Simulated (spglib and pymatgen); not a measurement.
```yaml
crystal:
  lattice:
    - [-4.83463, 4.83463, 3.98139]
    - [4.83463, -4.83463, 3.98139]
    - [4.83463, 4.83463, -3.98139]
  atoms:
    - { symbol: Ba, position: [0.00000, 0.00000, 0.00000] }
    - { symbol: Ba, position: [0.25000, 0.75000, 0.50000] }
    - { symbol: Br, position: [0.14206, 0.52339, 0.93375] }
    - { symbol: Br, position: [0.47661, 0.41036, 0.61867] }
    - { symbol: Br, position: [0.58964, 0.20831, 0.06625] }
    - { symbol: Br, position: [0.79169, 0.85794, 0.38133] }
    - { symbol: F, position: [0.07877, 0.55268, 0.70189] }
    - { symbol: F, position: [0.44732, 0.14921, 0.52609] }
    - { symbol: F, position: [0.85079, 0.37688, 0.29811] }
    - { symbol: F, position: [0.62312, 0.92123, 0.47391] }
    - { symbol: F, position: [0.71084, 0.90853, 0.16265] }
    - { symbol: F, position: [0.09147, 0.25412, 0.80231] }
    - { symbol: F, position: [0.74588, 0.54819, 0.83735] }
    - { symbol: F, position: [0.45181, 0.28916, 0.19769] }
    - { symbol: F, position: [0.19867, 0.47825, 0.16610] }
    - { symbol: F, position: [0.52175, 0.68785, 0.72042] }
    - { symbol: F, position: [0.31215, 0.03257, 0.83390] }
    - { symbol: F, position: [0.96743, 0.80133, 0.27958] }
    - { symbol: F, position: [0.70985, 0.11532, 0.91283] }
    - { symbol: F, position: [0.88468, 0.79751, 0.59453] }
    - { symbol: F, position: [0.20249, 0.79702, 0.08717] }
    - { symbol: F, position: [0.20298, 0.29015, 0.40547] }
```

### Question
Give the reciprocal lattice vectors (with 2π) and the volume of the Brillouin zone.

### Answer
rows in 1/Å:
```
0.0000  0.6498  0.7891
0.6498  0.0000  0.7891
0.6498  0.6498  0.0000
```

Zone volume 0.6664 Å⁻³.

### Question
How many irreducible k-points remain of a Γ-centred 6×6×6 mesh, with time reversal?

### Answer
36 of 216.

Coordinates from mp-1190125 of the Materials Project (computed, not measured). (spglib and pymatgen; tolerance 0.01 Å.)
